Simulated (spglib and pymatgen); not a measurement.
Dy2(Ga3Co)3 structure problem

The cell below is in an arbitrary setting: basis, origin, orientation and order of atoms are not standard.

```xyz
28
Lattice="0.0000 -7.3854 0.0000 12.7516 0.0000 9.4087 -6.3758 3.6927 0.0000" Properties=species:S:1:pos:R:3 pbc="T T T"
Co    -0.3859    -2.9404     1.8933
Co     3.8043    -2.9404     6.5977
Co     5.9899     0.7524     6.5977
Co     1.6187    -6.6331     1.8933
Co    -2.5715     0.7524     1.8933
Co     7.9945    -2.9404     6.5977
Dy     8.0859    -0.4849     8.9499
Dy     5.8985     3.2079     8.9499
Dy    -0.4773     1.9896     4.2455
Dy     1.7101    -1.7032     4.2455
Ga     5.9337    -4.1736     5.9183
Ga     1.6749     3.2118     5.9183
Ga     3.8043    -3.8339     4.2455
Ga    -2.5715    -1.7173     1.3529
Ga     1.6749    -4.1736     2.5727
Ga    -4.7009     1.9856     1.2139
Ga     8.8117    -3.3614     8.9499
Ga     8.0507    -5.3998     7.2771
Ga    -0.4421    -5.3998     1.2139
Ga     3.8043     1.9754     7.1381
Ga    10.1801    -5.7395     8.9499
Ga     5.1727    -6.2120     4.2455
Ga     3.8043    -0.4707     6.0572
Ga     5.9337    -1.7071     7.2771
Ga    -2.5715     3.2220     2.4338
Ga    11.5485    -3.3614     8.9499
Ga    -0.4421    -0.4809     2.5727
Ga     2.4359     1.1734     4.2455
```

Question: What is the symmetry of this crystal? Give space group, standard cell and sites.

Answer: Orthorhombic, point group mmm, Pearson symbol oS56; the primitive cell holds 28 atoms. Sites, in one of the equivalent choices of origin:

Space group Cmcm (No. 63); a = 12.752 Å, b = 7.385 Å, c = 9.409 Å, α = β = γ = 90.00°

```tsv
atom	site	symmetry	x	y	z
Dy	8g	..m	0.1642	0.1675	0.2500
Ga	16h	1	0.3330	0.3330	0.0722
Ga	8f	m..	0.0000	0.3344	0.0574
Ga	4c	m2m	0.0000	0.1210	0.7500
Ga	8g	..m	0.3927	0.0570	0.2500
Co	4a	2/m..	0.0000	0.0000	0.0000
Co	8e	2..	0.3286	0.0000	0.0000
```

The structure is the DFT-relaxed one (GGA, GGA+U or r2SCAN) of Materials Project entry mp-1193482. (spglib and pymatgen; tolerance 0.01 Å.)
